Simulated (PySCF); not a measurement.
Computed IR spectrum (relative IR intensity) of a molecule CH6O2Si2. Geometry: ωB97X-D3(BJ)/def2-SVP. One conformer was computed; it need not be the lowest. Calculation: ωB97X-D3(BJ)/def2-SVP run with PySCF. Frequencies are harmonic and unscaled.

Lines under 2 % of the strongest are left out, and lines within 2 cm⁻¹ are merged.

ν (cm⁻¹): 348 (w), 407 (w), 433 (w), 476 (vw), 545 (w), 609 (w), 686 (m), 711 (m), 759 (m), 791 (s), 895 (s), 938 (vw), 954 (s), 1179 (vs), 1321 (w), 1871 (vs), 2246 (m), 2256 (w), 2259 (m), 2267 (m), 2279 (m), 3759 (m) (against the strongest line: vs over 80 %, s over 45 %, m over 15 %, w over 4 %, vw less)

### Question
Which molecule gave these data?
A. O=C(O)[SiH2][SiH3]
B. O=C[Si@@H](O)[SiH3]
C. O=C([SiH3])O[SiH3]
D. O[Si@@H]1CO[SiH2]1

### Answer
A, O=C(O)[SiH2][SiH3]
